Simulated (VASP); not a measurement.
# CrTe2 with PBEsol + D3(BJ) + U: from relaxation to properties, part 3 of 11

Aim: relax CrTe2, then compute properties on the relaxed cell. The start is a computed cell from the Materials Project.

VASP 6.6.1, plane waves and PAW; the level of theory is named at each step.

Still holding for the runs below: A U on the itinerant d states of such a compound is hard to justify; it moves the bands at the Fermi level and favours large moments.

So far. Step 2 (Magnetic order: ferromagnetic): The run ends ferromagnetic with a largest moment of 3.41 μB, and the mesh shows no gap. Step 3 (Magnetic order: antiferromagnetic, q = (0, 0, 1/2)): The energy lies -8.8 meV an atom from the first pattern. The run ends antiferromagnetic with a largest moment of 3.46 μB, and the mesh shows no gap.

**4. Magnetic order: antiferromagnetic, q = (1/2, 1/2, 1/2)**

Level of this step: PBEsol with D3(BJ), DFT+U (Cr d 4 eV), spin-polarised from an antiferromagnetic start; plane waves and PAW (Cr_pv, Te) (VASP).

Next, a pattern with opposite moments, which needs a doubled cell; q is given in the reciprocal vectors of the primitive cell.

File INCAR:

```
SYSTEM = CrTe2
PREC = Accurate
ENCUT = 400
EDIFF = 1E-06
NELM = 100
ISMEAR = 0
SIGMA = 0.05
LREAL = .FALSE.
ALGO = Normal
GGA = PS
IVDW = 12
NBANDS = 33
ISPIN = 2
MAGMOM = 3 -3 0 0 0 0
LDAU = .TRUE.
LDAUTYPE = 2
LDAUL = 2 -1
LDAUU = 4 0
LDAUJ = 0 0
LDAUPRINT = 1
LASPH = .TRUE.
LMAXMIX = 4
LORBIT = 11
LWAVE = .FALSE.
LCHARG = .FALSE.
KPAR = 8
ISIF = 2
```

File POSCAR:

```
CrTe2
1.0
    7.7265191802      0.0000000000      0.0000000000
    1.9316297950      3.3456809465      0.0000000000
    3.8632595901      0.0000000000      6.1995532122
Cr Te
2 4
Direct
    0.7500000000      0.0000000000      0.5000000000
    0.2500000000      0.0000000000      0.5000000000
    0.7072710650      0.6666666700      0.2521245300
    0.2072710650      0.6666666700      0.2521245300
    0.7927289350      0.3333333300      0.7478754700
    0.2927289350      0.3333333300      0.7478754700
```

File KPOINTS:

```
Automatic mesh
0
Gamma
7 7 7
0 0 0
```

PAW data sets: Cr_pv and Te (PBE family, release 64).

Launch:

```bash
> mpirun -np 8 vasp_std
```

Output:

```text
[... set-up lines as in an earlier step ...]
 entering main loop
       N       E                     dE             d eps       ncg     rms          rms(c)
DAV:   1     0.322230575582E+03    0.32223E+03   -0.20397E+04 15552   0.108E+03
DAV:   2    -0.490442687566E+01   -0.32714E+03   -0.31174E+03 14320   0.290E+02
DAV:   3    -0.296010059540E+02   -0.24697E+02   -0.23180E+02 16642   0.763E+01
DAV:   4    -0.303571534138E+02   -0.75615E+00   -0.75026E+00 16154   0.129E+01
DAV:   5    -0.303765047905E+02   -0.19351E-01   -0.19346E-01 18659   0.223E+00    0.213E+01
DAV:   6    -0.406307665149E+02   -0.10254E+02   -0.64941E+01 15771   0.681E+01    0.384E+01
DAV:   7    -0.286756119510E+02    0.11955E+02   -0.42681E+01 16031   0.626E+01    0.116E+01
DAV:   8    -0.296261497804E+02   -0.95054E+00   -0.43329E+00 14858   0.965E+00    0.519E+00
DAV:   9    -0.298185487023E+02   -0.19240E+00   -0.42497E-01 16538   0.498E+00    0.265E+00
DAV:  10    -0.298555487971E+02   -0.37000E-01   -0.21409E-01 16898   0.349E+00    0.144E+00
DAV:  11    -0.298644877711E+02   -0.89390E-02   -0.25365E-02 15446   0.112E+00    0.111E+00
DAV:  12    -0.298704401123E+02   -0.59523E-02   -0.42257E-03 15803   0.463E-01    0.809E-01
DAV:  13    -0.298711794398E+02   -0.73933E-03   -0.40350E-03 16937   0.439E-01    0.433E-01
DAV:  14    -0.298710357543E+02    0.14369E-03   -0.15120E-03 15322   0.331E-01    0.226E-01
DAV:  15    -0.298710362911E+02   -0.53678E-06   -0.36063E-04 15053   0.919E-02    0.101E-01
DAV:  16    -0.298710377392E+02   -0.14481E-05   -0.22587E-05 16933   0.303E-02    0.456E-02
DAV:  17    -0.298710413206E+02   -0.35814E-05   -0.12116E-05 15738   0.241E-02    0.148E-02
DAV:  18    -0.298710415958E+02   -0.27518E-06   -0.19827E-06 12828   0.901E-03
   1 F= -.32617989E+02 E0= -.32615896E+02  d E =-.418547E-02  mag=     0.0000
```

It took 3.2 min on 8 MPI ranks of Intel Xeon Platinum 8259CL at 2.50GHz (Skylake/Cascade Lake), shared host; peak memory 5.4 GiB.

Parts of OUTCAR (step 4):

```text
  LATTYP: Found a body centered orthorhombic cell.
 ALAT       =     3.8632595901
 B/A-ratio  =     1.7320508076
 C/A-ratio  =     3.2094934692

 Subroutine GETGRP returns: Found  4 space group operations
 (whereof  4 operations were pure point group operations)

The static configuration has the point symmetry C_2h.

 Found    100 irreducible k-points:

   k-points           NKPTS =    100   k-points in BZ     NKDIM =    100   number of bands    NBANDS=     33

   dimension x,y,z NGX =    50 NGY =   28 NGZ =   48
   dimension x,y,z NGXF=   100 NGYF=   56 NGZF=   96

   ENCUT  =  400.0 eV  29.40 Ry    5.42 a.u.  12.60  6.30 11.91*2*pi/ulx,y,z

   NELECT =      48.0000    total number of electrons

atom =   1  type =  1  l = 2

 onsite density matrix

spin component  1

  0.7777 -0.0093 -0.0026 -0.1651 -0.0039
 -0.0093  0.6387  0.0028 -0.0079 -0.1759
 -0.0026  0.0028  0.8944 -0.0049  0.0015
 -0.1651 -0.0079 -0.0049  0.6478 -0.0093
 -0.0039 -0.1759  0.0015 -0.0093  0.7732

spin component  2

  0.0724  0.0042 -0.0024  0.0679  0.0006
  0.0042  0.1319 -0.0003  0.0054  0.0727
 -0.0024 -0.0003  0.0234  0.0004  0.0014
  0.0679  0.0054  0.0004  0.1256  0.0042
  0.0006  0.0727  0.0014  0.0042  0.0731

 occupancies and eigenvectors

  o =  0.0221  v =  0.0000  0.0000  0.0000  0.0000  0.0000 -0.3278 -0.1256 -0.8908  0.2176  0.1893      0.0000  0.0000  0.0000  0.0000  0.0000  0.0000  0.0000  0.0000  0.0000  0.0000
  o =  0.0231  v =  0.0000  0.0000  0.0000  0.0000  0.0000 -0.4152  0.4824 -0.0000  0.2785 -0.7192      0.0000  0.0000  0.0000  0.0000  0.0000  0.0000  0.0000  0.0000  0.0000  0.0000
  o =  0.0284  v =  0.0000  0.0000  0.0000  0.0000  0.0000  0.6343  0.2536 -0.4543 -0.4392 -0.3662      0.0000  0.0000  0.0000  0.0000  0.0000  0.0000  0.0000  0.0000  0.0000  0.0000
  o =  0.1674  v =  0.0000  0.0000  0.0000  0.0000  0.0000  0.4901 -0.4122 -0.0080  0.7140 -0.2830      0.0000  0.0000  0.0000  0.0000  0.0000  0.0000  0.0000  0.0000  0.0000  0.0000
  o =  0.1854  v =  0.0000  0.0000  0.0000  0.0000  0.0000 -0.2785 -0.7192 -0.0000 -0.4152 -0.4824      0.0000  0.0000  0.0000  0.0000  0.0000  0.0000  0.0000  0.0000  0.0000  0.0000
  o =  0.5089  v =  0.2843  0.7123 -0.0000  0.4113  0.4925  0.0000  0.0000  0.0000  0.0000  0.0000      0.0000  0.0000  0.0000  0.0000  0.0000  0.0000  0.0000  0.0000  0.0000  0.0000
  o =  0.5440  v = -0.4856  0.4139 -0.0181 -0.7169  0.2803  0.0000  0.0000  0.0000  0.0000  0.0000      0.0000  0.0000  0.0000  0.0000  0.0000  0.0000  0.0000  0.0000  0.0000  0.0000
  o =  0.8882  v =  0.7144  0.2783 -0.0992 -0.4820 -0.4124  0.0000  0.0000  0.0000  0.0000  0.0000      0.0000  0.0000  0.0000  0.0000  0.0000  0.0000  0.0000  0.0000  0.0000  0.0000
  o =  0.8946  v = -0.0624 -0.0353 -0.9949  0.0611  0.0360  0.0000  0.0000  0.0000  0.0000  0.0000      0.0000  0.0000  0.0000  0.0000  0.0000  0.0000  0.0000  0.0000  0.0000  0.0000
  o =  0.8962  v =  0.4113 -0.4925  0.0000 -0.2843  0.7123  0.0000  0.0000  0.0000  0.0000  0.0000      0.0000  0.0000  0.0000  0.0000  0.0000  0.0000  0.0000  0.0000  0.0000  0.0000

atom =   2  type =  1  l = 2

 onsite density matrix

spin component  1

spin component  2

 occupancies and eigenvectors

  o =  0.0221  v = -0.3278 -0.1256 -0.8908  0.2176  0.1893  0.0000  0.0000  0.0000  0.0000  0.0000      0.0000  0.0000  0.0000  0.0000  0.0000  0.0000  0.0000  0.0000  0.0000  0.0000
  o =  0.0231  v = -0.4152  0.4824 -0.0000  0.2785 -0.7192  0.0000  0.0000  0.0000  0.0000  0.0000      0.0000  0.0000  0.0000  0.0000  0.0000  0.0000  0.0000  0.0000  0.0000  0.0000
  o =  0.0284  v =  0.6343  0.2536 -0.4543 -0.4392 -0.3662  0.0000  0.0000  0.0000  0.0000  0.0000      0.0000  0.0000  0.0000  0.0000  0.0000  0.0000  0.0000  0.0000  0.0000  0.0000
  o =  0.1674  v =  0.4901 -0.4122 -0.0080  0.7140 -0.2830  0.0000  0.0000  0.0000  0.0000  0.0000      0.0000  0.0000  0.0000  0.0000  0.0000  0.0000  0.0000  0.0000  0.0000  0.0000
  o =  0.1854  v = -0.2785 -0.7192 -0.0000 -0.4152 -0.4824  0.0000  0.0000  0.0000  0.0000  0.0000      0.0000  0.0000  0.0000  0.0000  0.0000  0.0000  0.0000  0.0000  0.0000  0.0000
  o =  0.5089  v =  0.0000  0.0000  0.0000  0.0000  0.0000  0.2843  0.7123 -0.0000  0.4113  0.4925      0.0000  0.0000  0.0000  0.0000  0.0000  0.0000  0.0000  0.0000  0.0000  0.0000
  o =  0.5440  v =  0.0000  0.0000  0.0000  0.0000  0.0000 -0.4856  0.4139 -0.0181 -0.7169  0.2803      0.0000  0.0000  0.0000  0.0000  0.0000  0.0000  0.0000  0.0000  0.0000  0.0000
  o =  0.8882  v =  0.0000  0.0000  0.0000  0.0000  0.0000  0.7144  0.2783 -0.0992 -0.4820 -0.4124      0.0000  0.0000  0.0000  0.0000  0.0000  0.0000  0.0000  0.0000  0.0000  0.0000
  o =  0.8946  v =  0.0000  0.0000  0.0000  0.0000  0.0000 -0.0624 -0.0353 -0.9949  0.0611  0.0360      0.0000  0.0000  0.0000  0.0000  0.0000  0.0000  0.0000  0.0000  0.0000  0.0000
  o =  0.8962  v =  0.0000  0.0000  0.0000  0.0000  0.0000  0.4113 -0.4925  0.0000 -0.2843  0.7123      0.0000  0.0000  0.0000  0.0000  0.0000  0.0000  0.0000  0.0000  0.0000  0.0000

 E-fermi :   5.8330

 spin component 1
 k-point     1 :       0.0000    0.0000    0.0000
  band No.  band energies     occupation
    ...
     18       3.9597      1.00000
     19       5.0417      1.00000
     20       5.0718      1.00000
     21       5.2083      1.00000
     22       5.3856      1.00000
     23       6.9847      0.00000
     24       6.9877      0.00000
     25       7.3099      0.00000
     26       7.7003      0.00000
     27       8.0069      0.00000
    ...

 k-point     2 :       0.1429    0.0000   -0.0000
  band No.  band energies     occupation
    ...
     18       3.9424      1.00000
     19       4.9545      1.00000
     20       4.9556      1.00000
     21       5.3655      1.00000
     22       5.4997      1.00000
     23       6.4210      0.00000
     24       6.8351      0.00000
     25       7.1877      0.00000
     26       7.8001      0.00000
     27       7.8191      0.00000
    ...

 k-point     3 :       0.1429    0.0000    0.1429
  band No.  band energies     occupation
    ...
     18       3.9724      1.00000
     19       4.9163      1.00000
     20       5.0505      1.00000
     21       5.2275      1.00000
     22       5.2468      1.00000
     23       6.5434      0.00000
     24       6.7237      0.00000
     25       7.1114      0.00000
     26       7.9074      0.00000
     27       7.9499      0.00000
    ...

 k-point     4 :       0.2857    0.0000   -0.0000
  band No.  band energies     occupation
    ...
     18       3.8660      1.00000
     19       4.7475      1.00000
     20       4.8326      1.00000
     21       5.3329      1.00000
     22       5.6096      1.00000
     23       5.8393      0.42910
     24       6.5399      0.00000
     25       6.9348      0.00000
     26       7.3369      0.00000
     27       7.9499      0.00000
    ...

 Edisp (eV)   -2.74695

  Total      -2.67335    -2.45165    -2.81089     0.19199     0.05845    -0.10123
  in kB     -26.72619   -24.50987   -28.10126     1.91939     0.58437    -1.01204
  external pressure =      -26.45 kB  Pullay stress =        0.00 kB

  energy-cutoff  :      400.00
  volume of cell :      160.26
      direct lattice vectors                 reciprocal lattice vectors
     7.726519180  0.000000000  0.000000000     0.129424386 -0.074723204 -0.080650973
     1.931629795  3.345680946  0.000000000     0.000000000  0.298892816  0.000000000
     3.863259590  0.000000000  6.199553212     0.000000000  0.000000000  0.161301946

 POSITION                                       TOTAL-FORCE (eV/Angst)
 -----------------------------------------------------------------------------------
      7.72652      0.00000      3.09978         0.000000      0.000000      0.000000
      3.86326      0.00000      3.09978         0.000000      0.000000      0.000000
      7.72652      2.23045      1.56306         0.026599     -0.015357     -0.397321
      3.86326      2.23045      1.56306         0.026599     -0.015357     -0.397321
      9.65815      1.11523      4.63649        -0.026599      0.015357      0.397321
      5.79489      1.11523      4.63649        -0.026599      0.015357      0.397321
 -----------------------------------------------------------------------------------
    total drift:                                0.000000      0.000000      0.000000

  FREE ENERGIE OF THE ION-ELECTRON SYSTEM (eV)
  ---------------------------------------------------
  free  energy   TOTEN  =       -32.6179891136 eV

  energy  without entropy=      -32.6138036443  energy(sigma->0) =      -32.61589638

 total charge
# of ion       s       p       d       tot
------------------------------------------
    1        0.277   6.240   4.133  10.650
    2        0.277   6.240   4.133  10.650
    3        1.388   1.958   0.034   3.380
    4        1.388   1.958   0.034   3.380
    5        1.388   1.958   0.034   3.380
    6        1.388   1.958   0.034   3.380
--------------------------------------------------
tot          6.105  20.312   8.404  34.821

 magnetization (x)
# of ion       s       p       d       tot
------------------------------------------
    1        0.027   0.033   3.294   3.355
    2       -0.027  -0.033  -3.294  -3.355
    3       -0.004  -0.049   0.001  -0.051
    4        0.004   0.049  -0.001   0.051
    5       -0.004  -0.049   0.001  -0.051
    6        0.004   0.049  -0.001   0.051
--------------------------------------------------
tot          0.000   0.000   0.000   0.000

[... 6 further parts left out ...]
```

Numbers from this step:

| Quantity | Value |
| --- | --- |
| SCF cycles | 18 |
| irreducible k-points | 100 |
| symmetry operations | 4 |
| free energy (TOTEN) | -32.62 eV |
| energy at zero smearing | -32.62 eV |
| Fermi energy | 5.833 eV |
| pressure | -2.645 GPa |

Spin moment in the PAW sphere by atom:

| atom | spin moment in the PAW sphere (μB) |
| --- | --- |
| Cr1 | 3.35 |
| Cr2 | -3.35 |
| Te3 | -0.05 |
| Te4 | 0.05 |
| Te5 | -0.05 |
| Te6 | 0.05 |

Force by atom:

| atom | x (eV/Å) | y (eV/Å) | z (eV/Å) | size |
| --- | --- | --- | --- | --- |
| Cr1 | 0.000 | 0.000 | 0.000 | 0.000 |
| Cr2 | 0.000 | 0.000 | 0.000 | 0.000 |
| Te3 | 0.027 | -0.015 | -0.397 | 0.399 |
| Te4 | 0.027 | -0.015 | -0.397 | 0.399 |
| Te5 | -0.027 | 0.015 | 0.397 | 0.399 |
| Te6 | -0.027 | 0.015 | 0.397 | 0.399 |

The energy lies +29.3 meV an atom from the first pattern. The run ends antiferromagnetic with a largest moment of 3.35 μB, and the mesh shows no gap.

[end of part 3 of 11]

[Lines on the potential files, build, host, timing and source positions are cut from VASP's logs without a mark.]

[Logs are printed without paths, hosts, clocks, repeated set-up lines and the standing remarks that a program may print on its own settings, such as how far it seeks lower states.]

[Hosts, paths, dates, database ids (printed as entryN), source tags and the programs' standing remarks are cut or masked in the printed files.]

[A measured line is paired with the nearest computed mode of its activity, which favours agreement.]

[In band tables of VASP the shares of atoms and orbitals are scaled to a sum of 1 inside the atoms' spheres.]
